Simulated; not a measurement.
Candidate structures and what became of them. [C4H9Si]+. Multiplicity 1 throughout.

Atoms are numbered as in this geometry, which each start damages in one way:

```xyz
14

C      2.4066    -0.6135    -0.1278
C      1.5310     0.3915    -0.1077
Si    -0.3210     0.1873    -0.0055
C     -1.3473     1.6721     0.5128
C     -1.1315    -1.4659    -0.3797
H      2.1165    -1.6504    -0.0852
H      3.4698    -0.4249    -0.1805
H      1.9117     1.4078    -0.1422
H     -2.0895     1.9290    -0.2408
H     -1.8953     1.4706     1.4335
H     -0.7326     2.5555     0.6860
H     -1.1462    -2.1095     0.5011
H     -0.6063    -2.0087    -1.1652
H     -2.1659    -1.3409    -0.6989
```
Charge +1, spin multiplicity 1.

The numbers are results of PBE0/def2-TZVP, restricted as run, not measurements.

```csv
,start,first stationary point,final structure,point group,ΔE (kcal/mol)
A,bond C4-H10 stretched by 1.4 A,minimum,same bonds,C1,0.0
B,positions of Si3 and C5 exchanged,minimum,C=C[C+](C)[SiH3],C1,41.7
C,bond C4-H11 stretched by 0.9 A,minimum,same bonds,C1,0.0
D,all coordinates scaled by 0.88,minimum,same bonds,C1,0.0
```

ΔE is the electronic energy of the final structure above the lowest one found. Bonds are judged by distance (1.2 times the sum of covalent radii, 1.32 for bridging hydrogen, 1.5 where pieces are held stiffly; atoms across a flat four-ring of two O, N, S or halogen bridges, and doubly bridged s-block atoms, are not joined). A few starts can't show that the lowest structure is among them.
